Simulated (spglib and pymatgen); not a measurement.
Simulated powder pattern, Cu Kα, λ = 1.54184 Å (kinematic, ideal powder, no thermal factors, no anomalous dispersion; the 14 strongest lines at most, above 1 %, up to 2θ = 90°):

```
2θ (°)  I/Imax (%)
------  ----------
18.31           12
22.47           18
29.14           20
31.99           12
39.44          100
41.67           58
43.81           25
57.01           13
60.40         10.0
68.45          8.4
70.00           21
74.56           19
83.44           11
87.80           12
```

Question: Which structure gives this pattern?
A. Nd2MoC2, P4₂/mnm (No. 136), a = b = 5.8284 Å, c = 10.3678 Å, α = β = γ = 90.00°
B. Hf2Al3C4, P6₃/mmc (No. 194), a = b = 3.3179 Å, c = 22.0309 Å, α = β = 90.00°, γ = 120.00°
C. Al5C3N, P6₃mc (No. 186), a = b = 3.3087 Å, c = 21.8276 Å, α = β = 90.00°, γ = 120.00°
D. Al2Mo3C, P4₁32 (No. 213), a = b = c = 6.8536 Å, α = β = γ = 90.00°

Answer: D, Al2Mo3C, P4₁32 (No. 213), a = b = c = 6.8536 Å, α = β = γ = 90.00°

Other candidates: Nd2MoC2, DFT-relaxed, Materials Project mp-603912; Al5C3N, DFT-relaxed, Materials Project mp-570079; Hf2Al3C4, DFT-relaxed, Materials Project mp-570784.

Structure: Materials Project mp-18093, relaxed with DFT. Analysis: spglib and pymatgen, 0.01 Å.
